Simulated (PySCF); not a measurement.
Precursor series W F-CH3. All species are isolated molecules in the gas phase. One relaxed conformer stands for each flexible species; it need not be the lowest.

Level of theory: TPSSh-D3(BJ)/def2-TZVP // r2SCAN-D4/def2-SVP (PySCF). 

```tsv
species	charge on the central atom (Mulliken) (e)	coordination number
0 of 6 F replaced by CH3 ([W(F)6])	1.73	6
2 of 6 F replaced by CH3 ([W(F)4(CH3)2])	[?]	6
3 of 6 F replaced by CH3 ([W(F)3(CH3)3])	1.36	6
4 of 6 F replaced by CH3	1.17	[?]
```

Task: Fill in the missing entries.

Result: 
- 2 of 6 F replaced by CH3 ([W(F)4(CH3)2]), charge on the central atom (Mulliken) (e): 1.46
- 4 of 6 F replaced by CH3, coordination number: 6
